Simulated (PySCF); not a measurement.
Bonds broken one at a time in the series HO-X. All species are isolated molecules in the gas phase. One relaxed conformer stands for each flexible species; it need not be the lowest. Strings in code marks are SMILES.

These are B3LYP-D3(BJ)/def2-TZVP run with PySCF values and carry that method's errors. B3LYP has the VWN-RPA correlation part, as in Gaussian. 

| species | highest occupied spin orbital (eV) |
|---|---|
| whole molecule (`OC`) | – |
| whole molecule (`CCO` (C–C–O–H torsion 59°)) | – |
| radical fragment (`[CH2]O`) | [?] |
| whole molecule (`CC(C)O` (C–C–O–H torsion 178°)) | – |
| radical fragment (`C[C](C)O` (C–C–O–H torsion 175°)) | -4.38 |
| whole molecule (`N#CO`) | – |
| radical fragment (`C[O]`) | -7.50 |
| radical fragment (`[SH]`) | -7.17 |

Problem. Fill in the missing entries.

Solution. 
- radical fragment (`[CH2]O`), highest occupied spin orbital (eV): -4.94
